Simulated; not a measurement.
Unnamed-code run on MoS2 (P3m1, 6 atoms in the cell): self-consistent single point.

Level of theory: PBE, PAW files (plane waves; the unnamed code).

The change in words: lattice scaled by 0.98. Reference geometry:
```xyz
6
Lattice="1.5721 -2.7230 0.0000 1.5721 2.7230 0.0000 0.0000 0.0000 12.2385" Properties=species:S:1:pos:R:3 pbc="T T T"
Mo     1.5721     0.9077     3.1096
Mo     1.5721    -0.9077     9.1789
S      1.5721     0.9077    10.7576
S      1.5721    -0.9077     4.6384
S      1.5721    -0.9077     1.4809
S      1.5721     0.9077     7.6001
```

Reference input (self-consistent single point, DFT, PBE, plane waves, PAW files): basis.ecutwfc = 420 eV; kpoints.mp_grid.grid = 9 9 2; hamiltonian.xc = pbe; hamiltonian.pseudopotentials = {kind: paw} (the program's default PAW files); scf.occupations.method = fermi_dirac; scf.occupations.width = 0.01 eV. This run's input differs from it in these lines:

```diff
@@ -2,5 +2,5 @@
   lattice:
-    - [1.572100, -2.722957, 0.000000]
-    - [1.572100, 2.722957, 0.000000]
-    - [0.000000, 0.000000, 12.238500]
+    - [1.540658, -2.668498, 0.000000]
+    - [1.540658, 2.668498, 0.000000]
+    - [0.000000, 0.000000, 11.993730]
   atoms:
```

The program printed (abridged):

```
SCF iter   1: F=—  HF=-13526.743917 eV  |F-HF|=—  |Δ(HF+E_count)|=         —  Δρ=6.12e-2  dr2=4.83e0  ethr=3.10e-3  ⟨swp⟩=9.2  Hψ=4156  notcnv=0
all-band conjugate gradients solve this SCF's bands
preconditioner: auto → Resta (q_TF=auto, 2.452 Å⁻¹)
SCF iter   2: F=—  HF=-13525.579147 eV  |F-HF|=—  |Δ(HF+E_count)|=    1.16e0  Δρ=3.21e-2  dr2=1.35e0  ethr=3.10e-3  ⟨swp⟩=2.4  Hψ=1414  notcnv=0  defer=39
   [... lines left out ...]
SCF iter   5: F=—  HF=-13525.193910 eV  |F-HF|=—  |Δ(HF+E_count)|=   1.27e-3  Δρ=4.77e-4  dr2=2.34e-4  ethr=6.35e-6  ⟨swp⟩=2.6  Hψ=1488  notcnv=0  defer=38
SCF iter   6: F=—  HF=-13525.194078 eV  |F-HF|=—  |Δ(HF+E_count)|=   1.67e-4  Δρ=7.49e-5  dr2=6.38e-6  ethr=4.50e-7  ⟨swp⟩=2.0  Hψ=1237  notcnv=0  defer=38
SCF iter   7: F=—  HF=-13525.194085 eV  |F-HF|=—  |Δ(HF+E_count)|=   7.15e-6  Δρ=1.97e-5  dr2=3.87e-7  ethr=1.23e-8  ⟨swp⟩=2.5  Hψ=1304  notcnv=0  defer=37
SCF iter   8: F=-13525.194086 eV  HF=-13525.194086 eV  |F-HF|=1.29e-8  |Δ(HF+E_count)|=   9.06e-7  Δρ=3.16e-6  dr2=1.06e-8  ethr=1.92e-10  ⟨swp⟩=13.2  Hψ=3883  notcnv=0
SCF 1 converged in 8 iterations: F = -13525.194086 eV  dr2 = 1.06e-8
Free energy (F): -13525.194086 eV
Internal energy: -13525.194086 eV  (E = F + TS)
E sigma→0 (E₀):  -13525.194086 eV
Fermi energy:    12.757174 eV
--- Forces (eV/Å), atoms counted from 1 ---
  atom   1  Mo    -0.00000000    -0.00000000    -1.72304456
  atom   2  Mo     0.00000000     0.00000000     0.01536385
  atom   3  S     -0.00000000     0.00000000     0.85557961
  atom   4  S      0.00000000     0.00000000     1.75599996
  atom   5  S      0.00000000    -0.00000000    -0.05015874
  atom   6  S     -0.00000000    -0.00000000    -0.85373561
--- Stress (GPa, compression-positive) ---
       14.668652       0.000000       0.000000
        0.000000      14.668652       0.000000
        0.000000       0.000000      13.641383
  P = ⅓ Tr σ = 14.3262 GPa (143.262 kbar)
  The stress holds the Pulay correction. Without it, at fixed plane waves, as pw.x and ABINIT print it: P = 14.2907 GPa
```

The run converged in 8 iterations. Against the reference run the free energy rises by 54.6 meV/atom, the pressure goes from 3.28 to 14.33 GPa, the largest force goes from 1.496 to 1.756 eV/Å and the gap on the mesh goes from 0.896 to 0.843 eV.

The starting cell has typed, rounded lattice constants, without a prior relaxation at this level. Its lattice was rescaled by up to half a per cent. One atom was moved a little off its site on purpose. For this run, on top of that: lattice scaled by 0.98. With a pressure of about 14 GPa the cell is away from its equilibrium volume at this level. Forces in this geometry exceed 1 eV/Å. The unnamed code's pressure includes its estimate of the finite-basis (Pulay) stress. Another mesh or the band path of this cell gives a smaller gap, so this value is not converged in the mesh.

Keys are those of the unnamed code.
